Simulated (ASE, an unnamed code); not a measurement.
# Localised basis functions on C(111) slab, H on the bottom face (261 atoms)

Aim: test how closely localised support functions follow the reference on C(111) slab, H on the bottom face (261 atoms), and at what cost. A setting counts as converged where the r.m.s. difference of forces stays under 1 % of the r.m.s. force.

Main program and level: unnamed code; Kohn-Sham DFT, PBEsol, PAW (set soft_2), plane waves.

**1. Set-up**

The cell holds 261 atoms: 252 C and 9 H. Cell: a = 7.567 Å, b = 7.567 Å, c = 40.377 Å, α = 90.0°, β = 90.0°, γ = 120.0°. It derives from C (diamond-structure). Diamond-structure C (a = 3.567 Å), (111) slab of 28 atomic planes, 3 x 3 surface cells, H on the broken bonds of the bottom face, 12 Å of vacuum; displaced by a Gaussian of 0.02 Å. Regions: slab, 252 atoms (252 C); hydrogen, 9 atoms (9 H). Vacuum lies along c.

Limits known from the start: Beside vacuum, support functions can miss their usual error bounds without a warning. The main run has no spin polarisation, so any moments at edges, vacancies or dangling bonds can't form in it. The electron count is odd and the run has no spin polarisation, so levels at the top are partly filled by construction. Only the Γ point is sampled, in a cell whose shortest periodic width is 7 Å.

**2. Plane-wave single point**

The first run fixes the reference, at a cutoff of 420 eV.

input.yaml

```yaml
crystal:
  lattice:
    - [7.56675, 0.0, 0.0]
    - [-3.78337, 6.553, 0.0]
    - [0.0, 0.0, 40.37716]
  atoms:
    - { symbol: C, position: [0.44636, 0.89411, 0.18818] }
    - { symbol: C, position: [0.33013, 0.99984, 0.17595] }
    - { symbol: C, position: [0.22441, 0.78093, 0.23922] }
    - { symbol: C, position: [0.44432, 0.89064, 0.22641] }
    - { symbol: C, position: [0.33256, 0.00113, 0.29071] }
    - { symbol: C, position: [0.22723, 0.78237, 0.27796] }
    - { symbol: C, position: [0.44776, 0.89072, 0.34179] }
    - { symbol: C, position: [0.32868, 0.99877, 0.32946] }
    - { symbol: C, position: [0.22606, 0.7832, 0.39243] }
    - { symbol: C, position: [0.44608, 0.89189, 0.38002] }
    - { symbol: C, position: [0.33353, 0.99867, 0.44369] }
    - { symbol: C, position: [0.22756, 0.78049, 0.43067] }
    - { symbol: C, position: [0.44091, 0.88667, 0.49433] }
    - { symbol: C, position: [0.33373, 0.99915, 0.48159] }
    - { symbol: C, position: [0.22365, 0.77959, 0.54531] }
    - { symbol: C, position: [0.44706, 0.89072, 0.53228] }
    - { symbol: C, position: [0.33374, 0.99974, 0.59654] }
    - { symbol: C, position: [0.21864, 0.77479, 0.58386] }
    - { symbol: C, position: [0.44297, 0.89329, 0.64707] }
    - { symbol: C, position: [0.33473, 0.00233, 0.63389] }
    - { symbol: C, position: [0.22483, 0.77705, 0.69792] }
    - { symbol: C, position: [0.44125, 0.89031, 0.68715] }
    - { symbol: C, position: [0.33142, 0.00253, 0.74968] }
    - { symbol: C, position: [0.22137, 0.77767, 0.73666] }
    - { symbol: C, position: [0.4408, 0.8907, 0.80048] }
    - { symbol: C, position: [0.32665, 0.99789, 0.78777] }
    - { symbol: C, position: [0.21684, 0.77892, 0.85118] }
    - { symbol: C, position: [0.44593, 0.88441, 0.83835] }
    - { symbol: C, position: [0.44542, 0.55497, 0.1883] }
    - { symbol: C, position: [0.33179, 0.65797, 0.1753] }
    - { symbol: C, position: [0.22341, 0.44207, 0.23914] }
    - { symbol: C, position: [0.44469, 0.5618, 0.22609] }
    [... 223 atom lines left out ...]
    - { symbol: H, position: [0.32949, 0.33106, 0.14907] }
    - { symbol: H, position: [0.66781, 0.66235, 0.14817] }
    - { symbol: H, position: [0.9998, 0.00071, 0.14797] }
    - { symbol: H, position: [0.66282, 0.32353, 0.14769] }
    - { symbol: H, position: [0.00376, 0.67204, 0.1491] }
    - { symbol: H, position: [0.00665, 0.33504, 0.14871] }
kpoints:
  mp_grid: { grid: [1, 1, 1] }
hamiltonian:
  xc: pbesol
scf:
  occupations: { method: gaussian, width: 0.05 }
output:
  forces: true
  populations: true
  dos:
    method: { smearing: { sigma: 0.1 } }
    de: 0.1
    projected:
      site_lists:
        C: [C]
        H: [H]
        hydrogen: [252, 253, 254, 255, 256, 257, 258, 259, 260]
  eigenvalues: true
  write_density: true
  write_potential: true
  volumetric_format: npy
```

Run with:

```
dft run input.yaml --threads 8 --pin off --max-ram 15872MiB --backend cpu --events-out ev --progress --plain --runs-dir out
```

Numbers of over 12 decimals in the logs are rounded to 6 here.

Log:

```text
Engine: dft, x86_64-unknown-linux-gnu
Pseudopotentials: kind: paw
Pseudopotential: C, paw, valence charge 4, recommended cutoff 420 eV (normal), C.paw
Pseudopotential: H, paw, valence charge 1, recommended cutoff 420 eV (normal), H.paw
[... 3 lines on functional and potentials left out ...]
Crystal: 261 atoms, lattice volume = 2002.098 Å³
Basis set: ecut = 420 eV, 39231 PW (Γ), exchange–correlation on 108×108×540 points (8 copies of the dense FFT grid, shifted against one another)
Bands: 770, of which v1, the nominal top of the filled ones, is band 509 counted from 1 (508 counted from 0)
Symmetry: 1 space group operations
Space group: P1 (ITA 1), of the structure as read, at distance tolerance 1.3e-4 Å
k-points: 1
[... 6 lines on functional and potentials left out ...]
Initial density: superposition of atomic densities (neutral atoms: chi_scale 0, normalization atom), corrected by the library's trained network
Initial wavefunctions: pseudopotential atomic-orbital guess
Functional: x = pbesol(κ = 0.804, μ = 0.123457), c = pbesol(β = 0.046)
SCF iter   1: F=—  HF=-62243.085409 eV  |F-HF|=—  |Δ(HF+E_count)|=         —  Δρ=3.06e-2  dr2=7.71e2  ethr=1.77e-3  ⟨swp⟩=10.0  Hψ=4165  notcnv=0  defer=196
preconditioner: auto → LDOS  [metal: Δε(μ)=0.032 eV  Ē_g=16.273 eV  σ=0.050 eV  W_gap=0.34  n_scr=456 (ndim 8)  ℏωp=26.5 eV  f_vac=0.245  D(μ)=61.07/eV (n_scr^D=420)  β→1.0]
SCF iter   2: F=—  HF=-62239.049521 eV  |F-HF|=—  |Δ(HF+E_count)|=    4.04e0  Δρ=3.23e-2  dr2=4.13e1  ethr=1.77e-3  ⟨swp⟩=4.0  Hψ=924  notcnv=0  defer=237
SCF iter   3: F=—  HF=-62237.174546 eV  |F-HF|=—  |Δ(HF+E_count)|=    1.87e0  Δρ=2.20e-2  dr2=1.86e1  ethr=1.77e-3  ⟨swp⟩=3.0  Hψ=899  notcnv=0  defer=249
SCF iter   4: F=—  HF=-62236.635200 eV  |F-HF|=—  |Δ(HF+E_count)|=   5.39e-1  Δρ=1.26e-2  dr2=6.95e0  ethr=1.77e-3  ⟨swp⟩=2.0  Hψ=888  notcnv=0  defer=236
SCF iter   5: F=—  HF=-62236.607938 eV  |F-HF|=—  |Δ(HF+E_count)|=   2.73e-2  Δρ=9.96e-3  dr2=4.31e0  ethr=6.83e-4  ⟨swp⟩=2.0  Hψ=548  notcnv=0  defer=248
SCF iter   6: F=—  HF=-62236.567811 eV  |F-HF|=—  |Δ(HF+E_count)|=   4.01e-2  Δρ=6.53e-3  dr2=2.35e0  ethr=4.24e-4  ⟨swp⟩=4.0  Hψ=551  notcnv=0  defer=250
SCF iter   7: F=—  HF=-62236.493227 eV  |F-HF|=—  |Δ(HF+E_count)|=   7.46e-2  Δρ=3.42e-3  dr2=9.49e-1  ethr=2.31e-4  ⟨swp⟩=2.0  Hψ=887  notcnv=0  defer=250
SCF iter   8: F=—  HF=-62236.420965 eV  |F-HF|=—  |Δ(HF+E_count)|=   7.23e-2  Δρ=2.10e-3  dr2=6.00e-1  ethr=9.33e-5  ⟨swp⟩=2.0  Hψ=855  notcnv=0  defer=250
SCF iter   9: F=—  HF=-62236.381659 eV  |F-HF|=—  |Δ(HF+E_count)|=   3.93e-2  Δρ=1.34e-3  dr2=3.73e-1  ethr=5.90e-5  ⟨swp⟩=2.0  Hψ=887  notcnv=0  defer=250
SCF iter  10: F=—  HF=-62236.332996 eV  |F-HF|=—  |Δ(HF+E_count)|=   4.87e-2  Δρ=1.04e-3  dr2=1.91e-1  ethr=3.66e-5  ⟨swp⟩=2.0  Hψ=663  notcnv=0  defer=250
[...]
SCF iter  30: F=—  HF=-62236.286490 eV  |F-HF|=—  |Δ(HF+E_count)|=   4.01e-6  Δρ=1.10e-5  dr2=3.84e-6  ethr=7.16e-10  ⟨swp⟩=2.0  Hψ=656  notcnv=0  defer=244
SCF iter  31: F=—  HF=-62236.286490 eV  |F-HF|=—  |Δ(HF+E_count)|=   5.26e-7  Δρ=7.29e-6  dr2=2.05e-6  ethr=3.78e-10  ⟨swp⟩=2.0  Hψ=756  notcnv=0  defer=244
SCF iter  32: F=—  HF=-62236.286490 eV  |F-HF|=—  |Δ(HF+E_count)|=   9.26e-8  Δρ=6.28e-6  dr2=1.26e-6  ethr=2.02e-10  ⟨swp⟩=2.0  Hψ=732  notcnv=0  defer=244
SCF iter  33: F=—  HF=-62236.286491 eV  |F-HF|=—  |Δ(HF+E_count)|=   1.13e-6  Δρ=4.90e-6  dr2=7.86e-7  ethr=1.24e-10  ⟨swp⟩=2.0  Hψ=563  notcnv=0  defer=244
SCF iter  34: F=—  HF=-62236.286492 eV  |F-HF|=—  |Δ(HF+E_count)|=   6.70e-7  Δρ=3.68e-6  dr2=5.22e-7  ethr=7.73e-11  ⟨swp⟩=2.0  Hψ=756  notcnv=0  defer=244
SCF iter  35: F=—  HF=-62236.286492 eV  |F-HF|=—  |Δ(HF+E_count)|=   1.43e-7  Δρ=3.09e-6  dr2=4.10e-7  ethr=5.13e-11  ⟨swp⟩=2.0  Hψ=764  notcnv=0  defer=244
SCF iter  36: F=—  HF=-62236.286492 eV  |F-HF|=—  |Δ(HF+E_count)|=   4.50e-8  Δρ=2.62e-6  dr2=2.77e-7  ethr=4.03e-11  ⟨swp⟩=2.0  Hψ=770  notcnv=0  defer=244
SCF iter  37: F=—  HF=-62236.286492 eV  |F-HF|=—  |Δ(HF+E_count)|=   6.81e-9  Δρ=2.25e-6  dr2=2.09e-7  ethr=2.72e-11  ⟨swp⟩=2.0  Hψ=615  notcnv=0  defer=244
SCF iter  38: F=—  HF=-62236.286492 eV  |F-HF|=—  |Δ(HF+E_count)|=   5.28e-8  Δρ=1.82e-6  dr2=1.48e-7  ethr=2.05e-11  ⟨swp⟩=2.0  Hψ=563  notcnv=0  defer=244
SCF iter  39: F=-62236.286492 eV  HF=-62236.286492 eV  |F-HF|=5.46e-9  |Δ(HF+E_count)|=   7.92e-8  Δρ=1.28e-6  dr2=8.40e-8  ethr=9.83e-12  ⟨swp⟩=37.0  Hψ=9258  notcnv=0
SCF 1 converged in 39 iterations: F = -62236.286492 eV  dr2 = 8.40e-8
  greatest PAW one-centre occupation: 0.654 electrons in one spin orbital (limit 2), on the C atom at site 110 (counted from 0), in its partial waves of l = 0
WARN: The output density's exchange-correlation potential varies sharply where the density is thin. Do not read a vacuum level from v_tot or v_xc, or from such a field of the output density. On a cell that repeats whose density bears no net charge and no dipole along the vacuum's axis use v_es (v_loc + v_h of the components); [...]
SCF converged after 39 iterations
Free energy (F): -62236.286492 eV
Harris-Foulkes:  -62236.286492 eV  (|F-HF|=5.46e-9)
Internal energy: -62236.176955 eV  (E = F + TS)
E sigma→0 (E₀):  -62236.231724 eV
Entropy (-TS):   -0.109538 eV (-0.420 meV/atom)
Fermi energy:    8.828590 eV
--- Per-component energies (eV) ---
  E_band       = -742.752170
  E_kinetic    = 23381.484487
  E_local      = -1011942.418894  (includes V_loc(G=0)·N_el)
  E_nonlocal   = 6728.445876
  E_hartree    = 499029.856221
  E_xc         = -12235.204150
  E_vxc        = -15237.043750  (∫ρ·V_xc dr)
  E_paw        = -24042.662654  (= ΣΔE_a)
  E_vpaw       = -1733.090620  (= ΣTr[D̂ρ^β])
  E_aug_tail   = -0.009665  (compensation charges beyond the density's cutoff)
  E_ewald      = 456839.014498
  E_core_change = 5.317327  (= ΣΔE_core)
  E_smearing   = -0.109538  (= −TS)
  E_closure    = -0.000000  (closes the sum)
  Σ components = -62236.286492   (vs F -62236.286492, Δ=0.00e0)
--- Forces (eV/Å), atoms counted from 1 ---
  atom   1  C     -0.41754697    -1.70102275    -0.29844891
  atom   2  C      0.54565756     0.34963652     1.30735686
  atom   3  C     -0.24836144    -0.97352450    -0.25039936
  atom   4  C     -0.16389357    -0.45377540     0.29961229
  atom   5  C      0.86603258    -0.14535080     0.32979643
  atom   6  C     -1.06011886    -1.08010900    -0.29287904
  atom   7  C     -1.04542537     0.03129637    -0.50325759
  atom   8  C      0.98505480     0.66595983    -0.55811677
  atom   9  C      0.22326666    -1.59404281    -0.06361678
  atom  10  C      0.45373395    -0.22744550    -0.42064737
  atom  11  C      0.19686445     1.07880048    -0.29799127
  atom  12  C     -1.19245692    -0.87044078     0.32860304
  atom  13  C      0.51315538     0.81819801     0.07313601
  atom  14  C     -0.27938003     0.10802088     0.55870146
[...]
atom 260  H     -0.04440191    -0.14201719    -1.53461160
  atom 261  H     -0.33029101     0.07450078    -1.03712421
  max |Σ_I F_I| component: 1.64e-5 eV/Å
--- Band table (eV) ---
  k-point 0: bands = ["-13.6514", "-13.3819", "-13.1313", "-12.8640", [... 754 levels ...], "17.9711", "17.9805", "18.0076", "18.0386", "18.0760", "18.1296", "18.1516", "18.1792", "18.1865", "18.2339", "18.2503", "18.2596"]
--- Löwdin populations: 261 sites ---
  site symbol       q [e]
     0      C      3.9614
     1      C      4.1451
     2      C      3.9892
[...]
260      H      0.8317
  spilling = 0.003642 (of n_electrons = 1017.000000)
```

Wall time 76 s (8 threads of Intel Xeon Platinum 8259CL at 2.50GHz (Skylake/Cascade Lake), shared host); peak memory 3.9 GiB; 9.3 min of CPU time.

The program notes that the exchange-correlation potential is rough where the density is thin.

The run gave:

* free energy: -62236.2865 eV
* free energy per atom: -238.4532 eV/atom
* SCF cycles: 39
* r.m.s. force component: 1.205 eV/Å
* longest force: 5.273 eV/Å
* Fermi energy: 8.829 eV
* levels partly filled by over 2 per cent: 6
* spilling of the projection: 0.003642

Neighbours are counted within 1.85 Å (C-C), 1.34 Å (C-H).

Length of the force by element and coordination:

```
element  coordination  atoms  mean length of the force (eV/Å)  spread  least  most
      C           all    252                             1.86    1.02  0.126  5.27
      C             3      9                             4.32   0.189   4.01  4.67
      C             4    243                             1.77   0.914  0.126  5.27
      H           all      9                            0.830   0.309  0.511  1.54
```

Löwdin charges by element and coordination (they lack the spilled electrons, 0.014 e an atom on average):

```
element  coordination  atoms  mean charge (e)  spread    least    most
      C           all    252           0.0088  0.0305   -0.151  0.0599
      C             3      9           0.0181  0.0218  -0.0174  0.0599
      C             4    243           0.0085  0.0307   -0.151  0.0598
      H           all      9            0.164  0.0067    0.152   0.175
```

By region:

```
  region  atoms  mean length of the force (eV/Å)
    slab    252                             1.86
hydrogen      9                             0.83
```

Density of states as counts of states in windows of 1 eV (from the Fermi level), total and the larger projections:

```
from (eV)  to (eV)  total   C p   C s
      -18      -17   26.1  11.1  14.7
      -17      -16   25.5  10.8  14.5
      -16      -15   31.6  14.0  17.3
      -15      -14   68.3  29.0  39.0
      -14      -13    4.1   3.0   1.0
      -13      -12   48.7  33.7  14.4
      -12      -11   73.9  51.0  22.3
      -11      -10   56.3  44.0  11.7
      -10       -9   71.7  58.6  12.1
       -9       -8   57.4  46.9   9.7
       -8       -7   54.7  44.0   9.9
       -7       -6   87.5  84.7   1.9
       -6       -5   97.2  93.7   1.9
       -5       -4   52.8  50.2   1.8
       -4       -3   80.4  78.2   1.4
       -3       -2   47.2  46.4   0.4
       -2       -1   15.8  15.6   0.1
       -1        0   19.0  17.8   1.0
        0        1   11.4   9.8   1.4
        1        2    0.0   0.0   0.0
        2        3    2.3   0.5   0.2
        3        4   32.3  17.2  12.7
        4        5   49.1  27.0  12.6
```

Between -23 and -18 eV lie 96 more states.

The levels nearest the highest filled one (over half full), pooled over k-points and spins:

```
level less the highest filled one (eV)  occupation
                                -0.542           2
                                -0.358           2
                               -0.0753        2.00
                               -0.0422        1.94
                               -0.0136        1.72
                                     0        1.51
                                0.0282       0.917
                                0.0355       0.756
                                0.0762       0.144
                                 0.109       0.017
                                 0.256           0
                                  2.69           0
```

Planar average of the electrostatic potential energy along the normal, with the Fermi level as zero, after a running mean with a triangular window 4 Å wide at its base:

```
height (Å)  potential energy (eV)
       0.0                   4.47
       1.2                   4.14
       2.2                   3.86
       3.4                   3.49
       4.6                   2.47
       5.7                  -1.39
       6.9                  -8.45
       8.1                 -11.40
       9.1                 -11.58
      10.3                 -11.58
      11.5                 -11.65
      12.7                 -11.72
      13.8                 -11.81
      15.0                 -11.89
      16.2                 -11.93
      17.2                 -11.95
      18.4                 -11.98
      19.6                 -12.08
      20.6                 -12.21
      21.8                 -12.23
      23.0                 -12.17
      24.1                 -12.26
      25.3                 -12.33
      26.5                 -12.25
      27.5                 -12.25
      28.7                 -12.28
      29.9                 -12.18
      31.1                 -11.99
      32.2                 -11.77
      33.3                 -11.18
      34.5                  -6.93
      35.6                   0.54
      36.8                   5.11
      38.0                   5.12
      39.0                   4.84
      40.2                   4.52
```

Valence density in the ca plane at fractional y = 0.000, with atoms of C and H within 0.2 Å of it. It is the smooth field of the valence electrons, not physical close to the nuclei.

Values in e/Å³, 11 rows by 16 columns, each cell a mean:
```
0.0 0.0 0.0 0.0 0.0 0.1 0.7 1.3 0.4 0.4 0.2 0.8 1.0 1.1 0.7 0.3
0.0 0.0 0.0 0.0 0.0 0.0 0.1 0.6 0.5 1.2 0.7 0.6 0.4 0.4 0.6 0.8
0.0 0.0 0.0 0.0 0.0 0.1 0.4 1.0 0.4 0.5 0.3 0.8 0.9 0.9 0.6 0.3
0.0 0.0 0.0 0.0 0.0 0.1 1.5 1.7 0.4 0.1 0.1 0.9 1.7 1.8 0.7 0.1
0.0 0.0 0.0 0.0 0.0 0.0 0.3 1.0 0.5 0.6 0.4 0.7 0.7 0.8 0.6 0.5
0.0 0.0 0.0 0.0 0.0 0.0 0.1 0.6 0.5 1.1 0.7 0.6 0.4 0.4 0.6 0.8
0.0 0.0 0.0 0.0 0.0 0.1 0.9 1.4 0.4 0.3 0.2 0.8 1.3 1.3 0.7 0.2
0.0 0.0 0.0 0.0 0.0 0.1 1.1 1.5 0.4 0.2 0.2 0.9 1.5 1.5 0.8 0.2
0.0 0.0 0.0 0.0 0.0 0.0 0.2 0.7 0.5 0.9 0.6 0.7 0.5 0.6 0.6 0.7
0.0 0.0 0.0 0.0 0.0 0.0 0.2 0.7 0.4 0.8 0.5 0.7 0.6 0.7 0.7 0.6
0.0 0.0 0.0 0.0 0.0 0.2 1.4 1.6 0.3 0.2 0.1 0.9 1.6 1.6 0.8 0.1
```
Columns run along c (16.0 Å, from fractional 0.00 to 0.40 of the cell), rows up along a (7.6 Å). Atoms in or near the plane, at fractional coordinates: C at (0.18, 0.33), C at (0.29, 0.33), C at (0.33, 0.33), C at (0.18, 0.67), C at (0.29, 0.67), C at (0.33, 0.67), C at (0.17, 0.99), C at (0.29, 0.00), C at (0.33, 0.00), H at (0.15, 0.34), H at (0.15, 0.67), H at (0.15, 0.00).

Electrostatic potential energy in the ca plane at fractional y = 0.000, with atoms of C and H within 0.2 Å of it. With pseudopotentials it is smooth inside the atoms' cores, unlike the true potential.

Ten even steps from '0' (-51 eV) to '9' (13 eV):
```
999999999999999985740069999999996105840279999
999999999999999999986688998889998778987789988
999999999999999999999888887778987889998888987
999999999999999999999878887678987789998878987
999999999999999999998888988888988888988889988
999999999999999998873479999999997326852589999
999999999999999981340048999999995002600079999
999999999999999984540048999999995003710179999
999999999999999999974478998899998547864689998
999999999999999999998888988788988889988888987
999999999999999999998778887678987789998778887
999999999999999999998878988788988889998888987
999999999999999999985689999889998657875689999
999999999999999983540059999999996003730069999
999999999999999981430049999999995002710059999
999999999999999998862379999999997326851379998
999999999999999999988888988888988888987788988
999999999999999999999878987778887889998778887
999999999999999999999878987778987889998778987
999999999999999999987789998889988778886788998
999999999999999986751279999999996105840179999
999999999999999970420059999999994002710059999
```
Columns run along c (16.0 Å, from fractional 0.00 to 0.40 of the cell; values clipped at the 3rd and 97th percentile), rows up along a (7.6 Å). Atoms in or near the plane, at fractional coordinates: C at (0.18, 0.33), C at (0.29, 0.33), C at (0.33, 0.33), C at (0.18, 0.67), C at (0.29, 0.67), C at (0.33, 0.67), C at (0.17, 0.99), C at (0.29, 0.00), C at (0.33, 0.00), H at (0.15, 0.34), H at (0.15, 0.67), H at (0.15, 0.00).

Mean Löwdin charges: C +0.01, H +0.16 e (they miss 0.36 % of the electrons, so they add up to more than the cell's charge). Charges this small depend on the projection, at times even in sign. Within 0.4 eV of the Fermi level the largest share is C p (88 % of the projected weight). The potential slopes across the vacuum by 0.28 eV/Å: the slab bears a dipole, and with periodic images along the normal there is no flat vacuum level to read.

(Continued in part 2 of 2.)

[Logs are printed without paths, hosts, clocks, repeated set-up lines and the standing remarks that a program may print on its own settings, such as how far it seeks lower states.]

[Hosts, paths, dates, database ids (printed as entryN), source tags and the programs' standing remarks are cut or masked in the printed files.]
